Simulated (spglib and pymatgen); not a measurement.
## FePO₄ in P6₄22

Space group P6₄22 (No. 181); a = 5.3138 Å, b = 5.3138 Å, c = 11.7111 Å, α = 90.00°, β = 90.00°, γ = 120.00°

```csv
atom,site,symmetry,x,y,z
Fe,3d,222,0.5000,0.0000,0.5000
P,3c,222,0.5000,0.0000,0.0000
O,12k,1,0.4228,0.1868,0.0747
```

Q: Do the factor-group analysis of the Γ-point phonons.

A: Point group 622, 18 atoms in the primitive cell, 54 modes. Γ = 3A1 + 5A2 + 5B1 + 5B2 + 10E1 + 8E2. Acoustic: A2 + E1. IR active: 4A2 + 9E1. Raman active: 3A1 + 9E1 + 8E2. Silent: 5B1 + 5B2. (Labels as in phonopy's character tables, standard setting.)

Coordinates from mp-19752 of the Materials Project (computed, not measured). By spglib and pymatgen, symprec 0.01 Å.
